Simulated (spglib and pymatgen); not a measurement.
# Sr(SnAu)2 in P4/nmm

Space group P4/nmm, origin choice 1 (No. 129); a = b = 4.688 Å, c = 11.441 Å, α = β = γ = 90.00°

```csv
atom,site,symmetry,x,y,z
Sr,2c,4mm,0.0000,0.5000,0.2617
Sn,2a,-4m2,0.0000,0.0000,0.0000
Sn,2c,4mm,0.5000,0.0000,0.3713
Au,2b,-4m2,0.5000,0.5000,0.5000
Au,2c,4mm,0.5000,0.0000,0.1373
```

List all atoms of the conventional cell.

10 atoms, in fractional coordinates:

```json
[
 {"atom": "Sr", "x": "0.0000", "y": "0.5000", "z": "0.2617"},
 {"atom": "Sr", "x": "0.5000", "y": "0.0000", "z": "0.7383"},
 {"atom": "Sn", "x": "0.0000", "y": "0.0000", "z": "0.0000"},
 {"atom": "Sn", "x": "0.5000", "y": "0.5000", "z": "0.0000"},
 {"atom": "Sn", "x": "0.0000", "y": "0.5000", "z": "0.6287"},
 {"atom": "Sn", "x": "0.5000", "y": "0.0000", "z": "0.3713"},
 {"atom": "Au", "x": "0.0000", "y": "0.0000", "z": "0.5000"},
 {"atom": "Au", "x": "0.5000", "y": "0.5000", "z": "0.5000"},
 {"atom": "Au", "x": "0.0000", "y": "0.5000", "z": "0.8627"},
 {"atom": "Au", "x": "0.5000", "y": "0.0000", "z": "0.1373"}
]
```

Coordinates from mp-1078411 of the Materials Project (computed, not measured). By spglib and pymatgen, symprec 0.01 Å.
